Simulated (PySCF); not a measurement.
Gas-phase reaction: 2 NH + 3 SiH₃ ⇌ SiH₂(NH₂)₂ + Si₂H₅

Computed with PySCF (xtb for GFN2) and rigid-rotor harmonic-oscillator thermochemistry at 1 bar. † marks an energy on the PBE0/def2-TZVP geometry and frequencies; other levels use their own. MP2 and CCSD(T) freeze the core. Open shells (unrestricted): NH (multiplicity 3), SiH₃ (multiplicity 2), Si₂H₅ (multiplicity 2); the rest are closed-shell singlets. GFN2 has no spin-polarisation term. No R ln 2 is added for the mirror-image form of SiH₂(NH₂)₂. SiH₂(NH₂)₂, Si₂H₅: computed as isolated molecules; such fragments, hydroxides, amides, oligomers or adducts are transient or little studied in the gas. MP2 isn't extrapolated to the basis-set limit; its ΔH°(298 K) is -1151.5 kJ in def2-SVP and -1245.3 kJ in def2-TZVPP. CCSD(T) isn't extrapolated to the basis-set limit; its ΔH°(298 K) is -1090.8 kJ in def2-SVP and -1176.4 kJ in def2-TZVPP. The harmonic model lacks anharmonicity and excited electronic states, which grow with temperature; levels with a mode under 35 cm⁻¹ are left out. Internal rotation in SiH₂(NH₂)₂, Si₂H₅ is treated as a harmonic vibration of one conformer, which makes the entropy rough.

```
level               ΔE electronic, kJ  ΔH°(298 K), kJ  ΔS°(298 K), J/K  ΔG°(2000 K), kJ
------------------  -----------------  --------------  ---------------  ---------------
BLYP/def2-TZVP†                 -1212           -1149             -432             -311
CCSD(T)/def2-SVP†               -1154           -1091             -432             -253
GFN2-xTB                        -1637           -1583             -432             -741
MP2/def2-TZVPP†                 -1308           -1245             -432             -408
PBE/def2-SVP                    -1269           -1207             -432             -370
PBE0/def2-QZVP†                 -1262           -1199             -432             -361
PBE0/def2-SVP†                  -1239           -1176             -432             -339
PBE0/def2-TZVP                  -1254           -1191             -432             -353
LDA/def2-TZVP†                  -1507           -1444             -432             -607
ωB97X-V/def2-TZVP†              -1292           -1229             -432             -391
```
ΔH° is lowest at GFN2-xTB and highest at CCSD(T)/def2-SVP†. No reference value is set beside these.
